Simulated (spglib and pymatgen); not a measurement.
Total pair distribution g(r) of the ideal crystal, all pairs weighted alike, broadened by a Gaussian of σ = 0.08 Å:

```csv
r (Å),g(r)
1.8,0.00
1.9,0.06
2.0,0.54
2.1,1.42
2.2,1.03
2.3,0.32
2.4,1.21
2.5,2.78
2.6,1.76
2.7,0.58
2.8,1.37
2.9,2.50
3.0,2.40
3.1,1.21
3.2,0.88
3.3,1.28
3.4,0.76
3.5,0.53
3.6,0.55
3.7,0.21
3.8,0.28
3.9,0.52
4.0,0.63
4.1,1.05
4.2,1.25
4.3,0.81
4.4,0.78
4.5,0.86
4.6,1.02
4.7,1.59
4.8,1.41
4.9,0.75
5.0,0.72
5.1,1.18
5.2,1.74
5.3,1.59
5.4,1.25
5.5,1.27
5.6,1.07
5.7,1.07
5.8,0.75
5.9,0.53
6.0,0.54
```

Problem. Pick the candidate that matches the pair distribution.
A) Ti6P2O, C2/m (No. 12), a = 9.8403 Å, b = 3.2826 Å, c = 7.6955 Å, α = γ = 90.00°, β = 91.22°
B) Ti3(BiO3)4, Pc (No. 7), a = 16.7462 Å, b = 5.4061 Å, c = 5.4469 Å, α = γ = 90.00°, β = 99.32°
C) Ti2NiP5, Pnma (No. 62), a = 11.1275 Å, b = 3.3216 Å, c = 12.4065 Å, α = β = γ = 90.00°
D) SrTiO3, I4/mcm (No. 140), a = b = 5.5316 Å, c = 7.8294 Å, α = β = γ = 90.00°

Solution. A, Ti6P2O, C2/m (No. 12), a = 9.8403 Å, b = 3.2826 Å, c = 7.6955 Å, α = γ = 90.00°, β = 91.22°

Other candidates: SrTiO3, DFT-relaxed, Materials Project mp-551830; Ti2NiP5, DFT-relaxed, Materials Project mp-505081; Ti3(BiO3)4, DFT-relaxed, Materials Project mp-723064.

Structure: Materials Project mp-1217052, relaxed with DFT. (spglib and pymatgen; tolerance 0.01 Å.)
